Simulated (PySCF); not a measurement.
CH₆SSiZn. Atoms are numbered in the order given.

```xyz
10

Zn     0.2779     0.1104     0.1364
S     -0.1887    -0.5405    -1.8915
C     -1.9589    -0.9519    -1.6690
H     -2.1090    -1.7579    -0.9356
H     -2.3359    -1.3050    -2.6395
H     -2.5552    -0.0758    -1.3743
Si     0.7699     0.8061     2.3290
H      0.1746    -0.1177     3.3444
H      0.2369     2.1753     2.6100
H      2.2450     0.8439     2.5750
```

Geometry: ωB97X-D3(BJ)/def2-SVP. The structure was generated by enumeration; whether it is a known compound was not checked. The values are those of a single conformer.

All values below come from r2SCAN/def2-TZVP in PySCF.

Atomic charges (e):

```
atom    IAO  Löwdin  meta-Löwdin  Mulliken
----  -----  ------  -----------  --------
Zn1    1.08   -0.01         0.95      0.21
S2    -0.62    0.23        -0.57     -0.29
C3    -0.51   -0.52        -0.39     -0.29
H4     0.15    0.11         0.13      0.13
H5     0.17    0.11         0.14      0.13
H6     0.15    0.11         0.13      0.13
Si7   -0.15    0.04        -0.18      0.09
H8    -0.10   -0.03        -0.07     -0.04
H9    -0.10   -0.03        -0.07     -0.04
H10   -0.09   -0.02        -0.06     -0.04
```
